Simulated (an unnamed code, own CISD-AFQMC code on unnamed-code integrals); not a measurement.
HS2, SMILES `[S+]S` (singlet; the order of the spin states depends on the level) (charge 1, multiplicity 1). This singlet lies 0.40 eV below the relaxed triplet at the level composite: frozen-core CCSD(T) with HF/cc-pV5Z and the correlation energy extrapolated as X^-3 from cc-pVQZ and cc-pV5Z, plus phaseless AFQMC minus CCSD(T) in cc-pVTZ // B3LYP-D3(BJ)/def2-TZVP (unnamed code); other levels give the other order.

Cartesian coordinates (Å):
```xyz
3

S      1.4133    -0.2061     0.0000
S     -0.2693     0.6323     0.0000
H     -1.1441    -0.4262     0.0000
```
Charge +1, spin multiplicity 1.

Frozen-core correlation energies in cc-pVDZ at a geometry from B3LYP-D3(BJ)/def2-TZVP, on an HF energy of -795.28938 Ha (<S^2> = 0.00, restricted and unstable towards unrestricted orbitals). Wave-function levels are from the unnamed code, the walk from an own CISD-AFQMC code on the unnamed code integrals (time step 0.005/Ha, trial state from CCSD amplitudes, largest double 0.16).

```json
[
 {"level": "MP2", "correlation energy (mHa)": "-257.9"},
 {"level": "CCSD", "correlation energy (mHa)": "-288.2"},
 {"level": "CCSD(T)", "correlation energy (mHa)": "-300.4"},
 {"level": "CCSDTQ", "correlation energy (mHa)": "-302.5"}
]
```

Problem. What correlation energy does phaseless AFQMC give, and where does it lie among these levels?

Solution. -301.8 ± 0.4 mHa (one standard error). AFQMC minus each level: MP2 -43.9 mHa, CCSD -13.6 mHa, CCSD(T) -1.4 mHa, CCSDTQ +0.7 mHa.
